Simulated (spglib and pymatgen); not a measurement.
Space group P6/mmm (No. 191); a = b = 5.4273 Å, c = 4.3833 Å, α = β = 90.00°, γ = 120.00°

| atom | site | symmetry | x | y | z |
|---|---|---|---|---|---|
| Sr | 1a | 6/mmm | 0.0000 | 0.0000 | 0.0000 |
| Pd | 2c | -6m2 | 0.3333 | 0.6667 | 0.0000 |
| Pd | 3g | mmm | 0.5000 | 0.5000 | 0.5000 |

Q: How many optical modes are there at Γ, of which symmetry, and which show in IR and Raman spectra?

A: Point group 6/mmm, 6 atoms in the primitive cell, 18 modes. Γ = B1g + E2g + 3A2u + B1u + B2u + 4E1u + E2u. Acoustic: A2u + E1u. IR active: 2A2u + 3E1u. Raman active: E2g. Silent: B1g + B1u + B2u + E2u. (Labels as in phonopy's character tables, standard setting.)

Structure: Materials Project mp-1260, relaxed with DFT. Analysis: spglib and pymatgen, 0.01 Å.
